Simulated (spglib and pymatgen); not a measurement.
Simulated powder pattern, Cu Kα, λ = 1.54184 Å (kinematic, ideal powder, no thermal factors, no anomalous dispersion; the 14 strongest lines at most, above 1 %, up to 2θ = 90°):

| 2θ (°) | I/Imax (%) |
|---|---|
| 16.82 | 97 |
| 20.10 | 95 |
| 20.29 | 51 |
| 29.31 | 24 |
| 31.28 | 37 |
| 31.66 | 100 |
| 32.90 | 28 |
| 34.02 | 38 |
| 37.17 | 20 |
| 39.41 | 63 |
| 48.05 | 76 |
| 49.57 | 24 |
| 57.97 | 20 |
| 65.10 | 24 |

Problem. Pick the candidate that matches the pattern.
A. Na4(NiO2)5, P-1 (No. 2), a = 5.1060 Å, b = 6.2386 Å, c = 6.8242 Å, α = 109.79°, β = 96.37°, γ = 106.11°
B. Na5InO4, Pmmn, origin choice 1 (No. 59), a = 7.3558 Å, b = 7.5570 Å, c = 5.4442 Å, α = β = γ = 90.00°
C. Na2W4O13, P-1 (No. 2), a = 3.8519 Å, b = 8.3307 Å, c = 8.4198 Å, α = 95.66°, β = 103.09°, γ = 90.41°
D. NaIO3, Pnma (No. 62), a = 6.3727 Å, b = 8.0074 Å, c = 5.7129 Å, α = β = γ = 90.00°

Solution. B, Na5InO4, Pmmn, origin choice 1 (No. 59), a = 7.3558 Å, b = 7.5570 Å, c = 5.4442 Å, α = β = γ = 90.00°

Other candidates: NaIO3, DFT-relaxed, Materials Project mp-22989; Na2W4O13, DFT-relaxed, Materials Project mp-27248; Na4(NiO2)5, DFT-relaxed, Materials Project mp-753301.

Structure: Materials Project mp-8840, relaxed with DFT. Worked out with spglib and pymatgen to 0.01 Å.
